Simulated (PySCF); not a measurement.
How PBE and B3LYP compare on the HOMO–LUMO gap of the Kohn–Sham levels of organic and small non-metal molecules.

Values in eV, from PySCF. Where two bases are given, the first is that of PBE. B3LYP is a level with its own limits.

```
system                       basis   PBE  B3LYP  PBE − B3LYP
-----------------------  ---------  ----  -----  -----------
p-cresol singlet         def2-TZVP  4.14   5.65        -1.51
diethyl sulfide singlet  def2-TZVP  4.87   6.52        -1.65
isobutane singlet        def2-TZVP  7.90   9.56        -1.66
norbornadiene singlet    def2-TZVP  4.01   5.63        -1.62
O=CCS singlet            def2-TZVP  3.62   5.66        -2.03
CC(=O)c1ccccc1 singlet    def2-SVP  3.10   5.24        -2.14
CCCC singlet             def2-TZVP  8.08   9.71        -1.62
COC(=O)c1ccccc1 singlet   def2-SVP  4.11   5.89        -1.78
CSc1ccccc1C singlet       def2-SVP  4.09   5.61        -1.52
COCCc1ccco1 singlet       def2-SVP  4.72   6.34        -1.63
```

The mean difference from B3LYP is -1.72 eV (median -1.64) and the mean absolute one 1.72 eV (median 1.64); PBE lies above in 0 and below in 10 of 10 cases. It is closest for p-cresol singlet (-1.51), CSc1ccccc1C singlet (-1.52), CCCC singlet (-1.62) and furthest off for CC(=O)c1ccccc1 singlet (-2.14), O=CCS singlet (-2.03), COC(=O)c1ccccc1 singlet (-1.78).
